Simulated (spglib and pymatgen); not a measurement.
**LuMgIn: one structure**

A powder of LuMgIn is hexagonal.

Simulated powder pattern, Cu Kα, λ = 1.54184 Å (kinematic, ideal powder, no thermal factors, no anomalous dispersion; the 18 strongest lines at most, above 1 %, up to 2θ = 90°):

```json
[
 {"2θ (°)": "13.86", "I/Imax (%)": "12"},
 {"2θ (°)": "19.30", "I/Imax (%)": "15"},
 {"2θ (°)": "24.13", "I/Imax (%)": "15"},
 {"2θ (°)": "27.93", "I/Imax (%)": "28"},
 {"2θ (°)": "31.08", "I/Imax (%)": "49"},
 {"2θ (°)": "34.18", "I/Imax (%)": "100"},
 {"2θ (°)": "37.24", "I/Imax (%)": "16"},
 {"2θ (°)": "39.17", "I/Imax (%)": "22"},
 {"2θ (°)": "42.27", "I/Imax (%)": "12"},
 {"2θ (°)": "48.79", "I/Imax (%)": "13"},
 {"2θ (°)": "49.42", "I/Imax (%)": "13"},
 {"2θ (°)": "51.58", "I/Imax (%)": "14"},
 {"2θ (°)": "55.15", "I/Imax (%)": "10"},
 {"2θ (°)": "55.58", "I/Imax (%)": "19"},
 {"2θ (°)": "64.80", "I/Imax (%)": "11"},
 {"2θ (°)": "66.63", "I/Imax (%)": "13"},
 {"2θ (°)": "67.02", "I/Imax (%)": "10"},
 {"2θ (°)": "67.80", "I/Imax (%)": "14"}
]
```

**Question.** Assign Miller indices and find the cell.

**Answer.** Centring P, a = b = 7.377 Å, c = 4.600 Å, α = β = 90.00°, γ = 120.00°. Lines: 13.86° (1 0 -1 0), 19.30° (0001), 24.13° (1 1 -2 0), 27.93° (2 0 -2 0), 31.08° (1 1 -2 1), 34.18° (2 0 -2 1), 37.24° (2 1 -3 0), 39.17° (0002), 42.27° (2 1 -3 1), 48.79° (2 0 -2 2), 49.42° (2 2 -4 0), 51.58° (3 1 -4 0), 55.15° (2 1 -3 2), 55.58° (3 1 -4 1), 64.80° (2 2 -4 2), 66.63° (3 1 -4 2), 67.02° (3 2 -5 1), 67.80° (2 0 -2 3). The structure behind the pattern has space group P-62m (No. 189); the lines alone need not fix it.

Structure: Materials Project mp-1205857, relaxed with DFT. Worked out with spglib and pymatgen to 0.01 Å.
